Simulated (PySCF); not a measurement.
Gas-phase reaction: MoOF4 + F2O = MoF6 + O2

Computed with PySCF (xtb for GFN2) and rigid-rotor harmonic-oscillator thermochemistry at 1 bar. † marks an energy on the PBE0/def2-TZVP geometry and frequencies; other levels use their own. Open shells (unrestricted): O2 (multiplicity 3); the rest are closed-shell singlets. GFN2 has no spin-polarisation term. Mo: scalar-relativistic def2 core potential, no spin-orbit coupling.

PBE0/def2-TZVP gives ΔH°(298 K) = -312 kJ.

**Question.** What do GFN2-xTB, ωB97X-V/def2-TZVP†, BLYP/def2-TZVP† give?

**Answer.** GFN2-xTB: -229 kJ; ωB97X-V/def2-TZVP†: -308 kJ; BLYP/def2-TZVP†: -297 kJ. For scale, ΔH°(298 K) is -312 kJ at this level, -298 kJ at ωB97M-V/def2-TZVP†, and runs from -397 to -229 kJ over the 17 levels computed († marks an energy on the PBE0/def2-TZVP geometry).
